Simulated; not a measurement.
## RbNaTeF6 (vacancy-ordered double perovskite-derived) (F-43m): converging the G0W0 gap

Aim: see how the G0W0 gap of RbNaTeF6 (vacancy-ordered double perovskite-derived) (F-43m) on PBE moves with empty bands and screening cutoff, and what each rung costs.

Method: G0W0 on PBE, plane waves, PAW.

**1. The starting structure**

The structure is cubic, space group F-43m (No. 216). The conventional cell has a = 8.878 Å, b = 8.878 Å, c = 8.878 Å, α = 90.00°, β = 90.00°, γ = 90.00°. Na has 12 F at 3.14 Å nearest. Nearest to Rb lie 12 F at 3.14 Å. Te has 6 F at 2.09 Å nearest. F has 1 Te at 2.09 Å and 2 Na at 3.14 Å and 2 Rb at 3.14 Å nearest. It derives from Rb2TeF6. Farther neighbours and most contacts between anions are not listed.

Coordinates:

```cif
data_structure
_symmetry_space_group_name_H-M 'F-43m'
_symmetry_Int_Tables_number 216
_cell_length_a 8.8784
_cell_length_b 8.8784
_cell_length_c 8.8784
_cell_angle_alpha 90.000
_cell_angle_beta 90.000
_cell_angle_gamma 90.000
_cell_volume 699.86
loop_
_atom_site_label
_atom_site_type_symbol
_atom_site_symmetry_multiplicity
_atom_site_Wyckoff_symbol
_atom_site_fract_x
_atom_site_fract_y
_atom_site_fract_z
_atom_site_occupancy
Na1 Na 4 c 0.25000 0.25000 0.25000 1
Rb1 Rb 4 d 0.25000 0.25000 0.75000 1
Te1 Te 4 a 0.00000 0.00000 0.00000 1
F1 F 24 f 0.76460 0.00000 0.00000 1
```

The structure was relaxed with PBE. The runs that relaxed it are not among those shown. Spin-orbit coupling is left out unless a step names it. The default PAW set here is soft_2. Its files were made with PBE.

**2. 132 empty bands, screening to 48 eV**

G0W0 replaces the xc potential by the self-energy, built once from these orbitals. Only a window of levels is corrected, while the sums run over the empty bands that the input names.

input.yaml

```yaml
crystal:
  lattice:
    - [0.0, 4.4392216949, 4.4392216949]
    - [4.4392216949, 0.0, 4.4392216949]
    - [4.4392216949, 4.4392216949, 0.0]
  atoms:
    - { symbol: Na, position: [0.75, 0.75, 0.75] }
    - { symbol: Rb, position: [0.25, 0.25, 0.25] }
    - { symbol: Te, position: [0.0, 0.0, 0.0] }
    - { symbol: F, position: [0.2354042237, 0.7645957763, 0.7645957763] }
    - { symbol: F, position: [0.2354042237, 0.2354042237, 0.7645957763] }
    - { symbol: F, position: [0.7645957763, 0.7645957763, 0.2354042237] }
    - { symbol: F, position: [0.7645957763, 0.2354042237, 0.2354042237] }
    - { symbol: F, position: [0.2354042237, 0.7645957763, 0.2354042237] }
    - { symbol: F, position: [0.7645957763, 0.2354042237, 0.7645957763] }
kpoints:
  mp_grid: { grid: [4, 4, 4] }
hamiltonian:
  xc: pbe
scf:
  occupations: { method: fixed }
gw:
  n_empty_bands: 132
  ecut_chi: 48
  qp_bands: [v3, c3]
  qp_kpoints: band_edges
  screening: { model: contour_deformation }
```

Launch:

```
> dft run input.yaml --threads 4 --pin off --max-ram 17510MiB --backend cpu --events-out ev --progress --plain --runs-dir out
```

Numbers of over 12 decimals in the logs are rounded to 6 here.

Output:

```text
Engine: dft, aarch64-unknown-linux-gnu
Pseudopotentials: kind: paw
Pseudopotential: Na, paw, valence charge 9, recommended cutoff 420 eV (normal), Na.paw
Pseudopotential: Rb, paw, valence charge 9, recommended cutoff 420 eV (normal), Rb.paw
Pseudopotential: Te, paw, valence charge 16, recommended cutoff 420 eV (normal), Te.paw
Pseudopotential: F, paw, valence charge 7, recommended cutoff 420 eV (normal), F.paw
Functional definition: PBE
  parameter kappa = 0.804
  parameter beta = 0.066725
  exchange = pbe_x(kappa = kappa, mu = beta*pi^2/3)
  correlation = pbe_c(beta = beta)
Crystal: 9 atoms, lattice volume = 174.965 Å³
Basis set: ecut = 420 eV, 3479 PW (Γ)
Bands: 47, of which v1, the nominal top of the filled ones, is band 38 counted from 1 (37 counted from 0)
Symmetry: 24 space group operations
Space group: F-43m (ITA 216), of the structure as read, at distance tolerance 5.6e-5 Å
k-points: 8 of 64 (time reversal used)
Non-local potential: Na, projectors of the file, l = 0: 3, l = 1: 2, l = 2: 1
Non-local potential: Rb, projectors of the file, l = 0: 3, l = 1: 2, l = 2: 2
Non-local potential: Te, projectors of the file, l = 0: 2, l = 1: 2, l = 2: 2, l = 3: 2
Non-local potential: F, projectors of the file, l = 0: 2, l = 1: 2, l = 2: 1
PAW form: soft (Blöchl's): semilocal exchange-correlation on the pseudo side does not see the compensation charge
PAW one-centre angular grid: Na, 110 points (default); XC on 64 Gauss nodes
PAW one-centre angular grid: Rb, 110 points (default); XC on 64 Gauss nodes
PAW one-centre angular grid: Te, 590 points (default); XC on 64 Gauss nodes
PAW one-centre angular grid: F, 110 points (default); XC on 64 Gauss nodes
Initial density: superposition of atomic densities (neutral atoms: chi_scale 0, normalization atom), corrected by the library's trained network
Initial wavefunctions: pseudopotential atomic-orbital guess
Functional: x = pbe(κ = 0.804, μ = 0.219515), c = pbe(β = 0.066725)
SCF iter   1: F=—  HF=-16588.054308 eV  |F-HF|=—  |Δ(HF+E_count)|=         —  Δρ=1.68e-3  dr2=6.76e-3  ethr=1.77e-3  ⟨swp⟩=4.0  Hψ=1438  notcnv=0  defer=47
preconditioner: auto → Resta (q_TF=auto, 2.374 Å⁻¹)  ε∞=2.7  [insulator: Δε(μ)=3.919 eV  Ē_g=17.011 eV  n_scr=50 (ndim 8)  ℏωp=22.5 eV  f_vac=0.260  ε∞_Penn≈2.7]
SCF iter   2: F=—  HF=-16588.052948 eV  |F-HF|=—  |Δ(HF+E_count)|=   1.36e-3  Δρ=8.85e-4  dr2=1.09e-3  ethr=8.89e-6  ⟨swp⟩=3.8  Hψ=836  notcnv=0  defer=50
SCF iter   3: F=—  HF=-16588.052930 eV  |F-HF|=—  |Δ(HF+E_count)|=   1.80e-5  Δρ=3.15e-4  dr2=2.27e-4  ethr=1.43e-6  ⟨swp⟩=2.0  Hψ=524  notcnv=0  defer=50
SCF iter   4: F=—  HF=-16588.052994 eV  |F-HF|=—  |Δ(HF+E_count)|=   6.37e-5  Δρ=9.55e-5  dr2=1.28e-5  ethr=2.98e-7  ⟨swp⟩=2.0  Hψ=532  notcnv=0  defer=50
SCF iter   5: F=—  HF=-16588.053004 eV  |F-HF|=—  |Δ(HF+E_count)|=   1.00e-5  Δρ=3.26e-5  dr2=1.30e-6  ethr=1.68e-8  ⟨swp⟩=2.0  Hψ=633  notcnv=0  defer=40
SCF iter   6: F=—  HF=-16588.053003 eV  |F-HF|=—  |Δ(HF+E_count)|=   9.77e-7  Δρ=1.55e-5  dr2=3.45e-7  ethr=1.71e-9  ⟨swp⟩=2.0  Hψ=633  notcnv=0  defer=40
SCF iter   7: F=-16588.053003 eV  HF=-16588.053003 eV  |F-HF|=3.05e-8  |Δ(HF+E_count)|=   2.84e-8  Δρ=4.49e-6  dr2=3.10e-8  ethr=1.32e-10  ⟨swp⟩=12.0  Hψ=1819  notcnv=0
SCF 1 converged in 7 iterations: F = -16588.053003 eV  dr2 = 3.10e-8
  greatest PAW one-centre occupation: 0.999 electrons in one spin orbital (limit 2), on the Na atom at site 0 (counted from 0), in its partial waves of l = 0
NSCF: frozen V_eff on 8 k-points
G₀W₀ screening: q 1/8
[... further progress lines ...]
NSCF: frozen V_eff on 1 k-points
SCF converged after 7 iterations
Free energy (F): -16588.053003 eV
Harris-Foulkes:  -16588.053003 eV  (|F-HF|=3.05e-8)
Internal energy: -16588.053003 eV  (E = F + TS)
E sigma→0 (E₀):  -16588.053003 eV
Fermi energy:    2.355071 eV
--- Per-component energies (eV) ---
  E_band       = -955.712149
  E_kinetic    = 1729.736142
  E_local      = -7952.210674  (includes V_loc(G=0)·N_el)
  E_nonlocal   = 415.343564
  E_hartree    = 3302.226182
  E_xc         = -773.731303
  E_vxc        = -905.725573  (∫ρ·V_xc dr)
  E_paw        = -8742.558186  (= ΣΔE_a)
  E_vpaw       = -847.310495  (= ΣTr[D̂ρ^β])
  E_aug_tail   = 0.011569  (compensation charges beyond the density's cutoff)
  E_ewald      = -4566.870298
  E_smearing   = -0.000000  (= −TS)
  E_closure    = -0.000000  (closes the sum)
  Σ components = -16588.053003   (vs F -16588.053003, Δ=0.00e0)
--- Band table (eV; the first three rows and the last of 8) ---
  k-point 0: bands = [... 34 lower, -0.2198, -0.2198, -0.2198, 1.7906, 6.6079, 6.7037, 6.7037, 6.7037, ... 5 higher]
  k-point 1: bands = [... 34 lower, -0.2911, -0.2911, -0.2634, 2.0275, 6.3439, 6.8621, 6.8621, 7.3374, ... 5 higher]
  k-point 2: bands = [... 34 lower, -0.3553, -0.3553, -0.3211, 2.2459, 6.2623, 7.0186, 7.0186, 7.9142, ... 5 higher]
  k-point 7: bands = [... 34 lower, -0.4981, -0.3519, -0.3339, 2.3551, 6.7241, 6.8460, 6.8668, 8.3937, ... 5 higher]
--- G₀W₀: contour deformation, 5 samples at zero and on the imaginary axis and 3 off it, 64 q-points, 132 empty bands' worth ---
  eigenvalues of the whole cell's RPA ε∞ on this k-mesh (on a slab, of 1 + 4πα/V) = 2.0845, 2.0845, 2.0845; static W/v taken at q = 0 is 0.479736
  gw.qp_kpoints: band_edges: 8 of 8 stored k-points solved, in 1 pass; an edge of the gap read off the rows below is read off those points alone
    ik  band        ε_KS         Σx   Σc(E_QP)       V_xc       Z   E_QP_lin       E_QP  E_QP is
     0    36     -0.2198   -31.5349     5.9456   -23.7024  0.7466    -2.1950    -2.1067  root
     0    37     -0.2198   -31.5349     5.9456   -23.7024  0.7466    -2.1950    -2.1067  root
     0    38      1.7906   -26.2376     2.8781   -22.0648  0.8042     0.4758     0.4959  root
     0    39      6.6079    -4.5280    -2.6451    -8.3926  0.8778     7.8411     7.8274  root
     0    40      6.7037   -13.3118    -2.4513   -17.7946  0.8377     8.7795     8.7353  root
     0    41      6.7037   -13.3118    -2.4513   -17.7946  0.8377     8.7795     8.7353  root
     1    36     -0.2911   -31.3401     5.9346   -23.5138  0.7460    -2.2730    -2.1828  root
     1    37     -0.2634   -31.4424     5.9502   -23.5994  0.7460    -2.2459    -2.1561  root
     1    38      2.0275   -27.2271     2.9530   -23.0397  0.8027     0.7759     0.7931  root
     1    39      6.3439   -10.8357    -2.3611   -14.8949  0.8507     8.0691     8.0420  root
     1    40      6.8621   -13.9616    -2.4343   -18.4815  0.8342     8.9969     8.9476  root
     1    41      6.8621   -13.9616    -2.4343   -18.4815  0.8342     8.9969     8.9476  root
     2    36     -0.3553   -31.2031     5.9186   -23.3942  0.7457    -2.3368    -2.2457  root
     2    37     -0.3211   -31.3153     5.9541   -23.4602  0.7454    -2.3140    -2.2222  root
     2    38      2.2459   -28.0706     2.9968   -23.8985  0.8015     1.0557     1.0705  root
     2    39      6.2623   -11.6852    -2.3139   -15.7475  0.8476     8.0391     8.0107  root
     2    40      7.0186   -14.5962    -2.4235   -19.1592  0.8307     9.2131     9.1582  root
     2    41      7.0186   -14.5962    -2.4235   -19.1592  0.8307     9.2131     9.1582  root
     3    36     -0.3495   -31.1899     5.9387   -23.3502  0.7454    -2.3430    -2.2505  root
     3    37     -0.2229   -31.5196     5.9444   -23.6870  0.7465    -2.1995    -2.1111  root
     3    38      2.0930   -27.4734     2.9675   -23.2889  0.8023     0.8595     0.8760  root
     3    39      6.4753   -10.9165    -2.3324   -14.9478  0.8497     8.2020     8.1742  root
     3    40      6.8084   -13.7920    -2.4279   -18.2812  0.8353     8.9168     8.8697  root
     3    41      6.8084   -13.7920    -2.4279   -18.2812  0.8353     8.9168     8.8697  root
[...]
6    40      6.9085   -14.2374    -2.4082   -18.7353  0.8331     9.0484     8.9982  root
     6    41      6.9085   -14.2374    -2.4082   -18.7353  0.8331     9.0484     8.9982  root
     7    36     -0.3519   -31.2111     5.9593   -23.3482  0.7449    -2.3486    -2.2555  root
     7    37     -0.3339   -31.2333     5.9293   -23.4063  0.7456    -2.3233    -2.2316  root
     7    38      2.3551   -28.4127     3.0059   -24.2617  0.8012     1.1963     1.2100  root
     7    39      6.7241   -12.9191    -2.2905   -17.1189  0.8395     8.6725     8.6335  root
     7    40      6.8460   -13.8453    -2.4022   -18.2870  0.8352     8.9321     8.8856  root
     7    41      6.8668   -14.1844    -2.3589   -18.5844  0.8339     8.9544     8.9079  root
```

Wall time 43 s (4 threads of Arm Neoverse V1, shared host); peak memory 1 GiB.

Numbers from this step:

| Item | Value |
| --- | --- |
| bands summed | 170 |
| RPA ε∞ on this mesh (eigenvalues) | 2.084, 2.084, 2.084 |
| plane waves in the screening matrix | 137 |
| q-points in the mesh | 64 |
| G0W0 gap on the mesh | 6.617 eV |
| k of the valence top | 0.25, -0.5, -0.25 |
| k of the conduction bottom | 0, 0, 0 |
| starting gap on the mesh | 3.907 eV |
| Z at the valence top | 0.8012 |
| Z at the conduction bottom | 0.8778 |
| least direct G0W0 gap on the computed points | 6.940 eV |

The gap on the mesh goes from 3.91 eV to 6.62 eV, a correction of +2.71 eV, though a band edge has moved to another state.

**3. 522 empty bands, screening to 120 eV**

Bands and screening cutoff are moved together, since each hides the error of the other.

input.yaml, as its differences from that of step 2:

```diff
@@ -22,4 +22,4 @@
 gw:
-  n_empty_bands: 132
-  ecut_chi: 48
+  n_empty_bands: 522
+  ecut_chi: 120.0
   qp_bands: [v3, c3]
```

Output:

```text
[...]
Crystal: 9 atoms, lattice volume = 174.965 Å³
Basis set: ecut = 420 eV, 3479 PW (Γ)
Bands: 47, of which v1, the nominal top of the filled ones, is band 38 counted from 1 (37 counted from 0)
[... 1 set-up line left out ...]
[...]
k-points: 8 of 64 (time reversal used)
[...]
SCF iter   1: F=—  HF=-16588.054308 eV  |F-HF|=—  |Δ(HF+E_count)|=         —  Δρ=1.68e-3  dr2=6.76e-3  ethr=1.77e-3  ⟨swp⟩=4.0  Hψ=1438  notcnv=0  defer=47
[...]
SCF iter   7: F=-16588.053003 eV  HF=-16588.053003 eV  |F-HF|=3.05e-8  |Δ(HF+E_count)|=   2.84e-8  Δρ=4.49e-6  dr2=3.10e-8  ethr=1.32e-10  ⟨swp⟩=12.0  Hψ=1819  notcnv=0
SCF 1 converged in 7 iterations: F = -16588.053003 eV  dr2 = 3.10e-8
[...]
NSCF: frozen V_eff on 8 k-points
G₀W₀ screening: q 1/8
[... further progress lines ...]
[...]
SCF converged after 7 iterations
Free energy (F): -16588.053003 eV
[...]
Internal energy: -16588.053003 eV  (E = F + TS)
E sigma→0 (E₀):  -16588.053003 eV
Fermi energy:    2.355071 eV
[...]
--- Band table (eV; the first three rows and the last of 8) ---
  k-point 0: bands = [... 34 lower, -0.2198, -0.2198, -0.2198, 1.7906, 6.6079, 6.7037, 6.7037, 6.7037, ... 5 higher]
  k-point 1: bands = [... 34 lower, -0.2911, -0.2911, -0.2634, 2.0275, 6.3439, 6.8621, 6.8621, 7.3374, ... 5 higher]
  k-point 2: bands = [... 34 lower, -0.3553, -0.3553, -0.3211, 2.2459, 6.2623, 7.0186, 7.0186, 7.9142, ... 5 higher]
  k-point 7: bands = [... 34 lower, -0.4981, -0.3519, -0.3339, 2.3551, 6.7241, 6.8460, 6.8668, 8.3937, ... 5 higher]
[...]
bands read: the sum over 560 bands ends inside a degenerate multiplet in 2 slots, whose members it reads at an even weight; the widest, k=0: bands 559 to 561 (counted from 1) at 2/3 each
[...]
0    36     -0.2198   -31.5349     6.1106   -23.7024  0.7364    -2.0105    -1.9417  root
     0    37     -0.2198   -31.5349     6.1106   -23.7024  0.7364    -2.0105    -1.9417  root
     0    38      1.7906   -26.2376     2.8026   -22.0648  0.7910     0.3976     0.4204  root
     0    39      6.6079    -4.5280    -2.7691    -8.3926  0.8766     7.7142     7.7035  root
     0    40      6.7037   -13.3118    -2.7705   -17.7946  0.8282     8.4453     8.4160  root
     0    41      6.7037   -13.3118    -2.7705   -17.7946  0.8282     8.4453     8.4160  root
     1    36     -0.2911   -31.3401     6.0954   -23.5138  0.7360    -2.0928    -2.0221  root
     1    37     -0.2634   -31.4424     6.1137   -23.5994  0.7359    -2.0628    -1.9926  root
[...]
7    38      2.3551   -28.4127     2.9276   -24.2617  0.7862     1.1160     1.1316  root
     7    39      6.7241   -12.9191    -2.5207   -17.1189  0.8303     8.4318     8.4032  root
     7    40      6.8460   -13.8453    -2.7057   -18.2870  0.8253     8.6136     8.5821  root
     7    41      6.8668   -14.1844    -2.6427   -18.5844  0.8236     8.6564     8.6241  root
```

The job ended after 10 min (4 threads; peak memory 3.9 GiB).

This step gave:

| Item | Value |
| --- | --- |
| bands summed | 560 |
| RPA ε∞ on this mesh (eigenvalues) | 2.084, 2.084, 2.084 |
| plane waves in the screening matrix | 531 |
| q-points in the mesh | 64 |
| G0W0 gap on the mesh | 6.572 eV |
| k of the valence top | 0.25, -0.5, -0.25 |
| k of the conduction bottom | 0, 0, 0 |
| starting gap on the mesh | 3.907 eV |
| Z at the valence top | 0.7862 |
| Z at the conduction bottom | 0.8766 |
| least direct G0W0 gap on the computed points | 6.779 eV |

Against the run with 4×4×4 mesh, 132 empty bands, screening to 48 eV, the gap moves by −0.05 eV.

**4. Convergence and cost**

Times are wall times on 4 threads of Arm Neoverse V1, shared host, good to a factor of about two.

| mesh | files | frequency | bands summed | cutoff (eV) | start (eV) | G0W0 (eV) | time | host memory (GiB) |
| --- | --- | --- | --- | --- | --- | --- | --- | --- |
| 4×4×4 | default PAW | contour deformation | 170 | 48 | 3.907 | 6.617 | 43 s | 1 |
| 4×4×4 | default PAW | contour deformation | 560 | 120 | 3.907 | 6.572 | 10 min | 3.9 |

How the two edges are built up, in eV (the quasiparticle level is the starting level plus Σx plus Σc less Vxc):

| run | edge | start | Σx | Σc | Vxc | Z | QP |
| --- | --- | --- | --- | --- | --- | --- | --- |
| 170 bands | valence top | 2.36 | -28.41 | 3.01 | -24.26 | 0.80 | 1.21 |
| 170 bands | conduction bottom | 6.61 | -4.53 | -2.65 | -8.39 | 0.88 | 7.83 |
| 560 bands | valence top | 2.36 | -28.41 | 2.93 | -24.26 | 0.79 | 1.13 |
| 560 bands | conduction bottom | 6.61 | -4.53 | -2.77 | -8.39 | 0.88 | 7.70 |

 Where G0W0 reorders the edges (170 bands and 560 bands), the two states listed lie further apart at the start than the starting gap.

**5. Summary of results**

| Item | Value |
| --- | --- |
| 170 bands, 48 eV | 6.617 eV |
| 560 bands, 120 eV | 6.572 eV |
| estimated limit in bands and cutoff | 6.55 eV |
| mesh and start | 4×4×4, PBE |

**Reading.** A line in one over the bands through the two rungs gives 6.55 eV, −0.02 eV from the top rung; with two points alone it is an unchecked estimate. The rungs stand 0.07 eV (170 bands) and 0.02 eV (560 bands) from it. From 170 to 560 bands the gap moves by −0.05 eV while the time grows 14-fold. Σc changes by −0.08 eV at the valence top and −0.12 eV at the conduction bottom, so the levels themselves move more than the gap between them. The many-body steps are scalar-relativistic: spin-orbit coupling is not in them.

[Paths, hosts, dates, memory and timing lines, banners, echoed tables and standing remarks are left out of the program output.]

[Logs are printed without paths, hosts, clocks, repeated set-up lines and the standing remarks that a program may print on its own settings, such as how far it seeks lower states.]

[Runs of the session that timed out or met a known fault of the program may be left out.]

[Cells called generated may have been cut or substituted from an entry of the Crystallography Open Database or the Materials Project.]

[Hosts, paths, dates, database ids (printed as entryN), source tags and the programs' standing remarks are cut or masked in the printed files.]
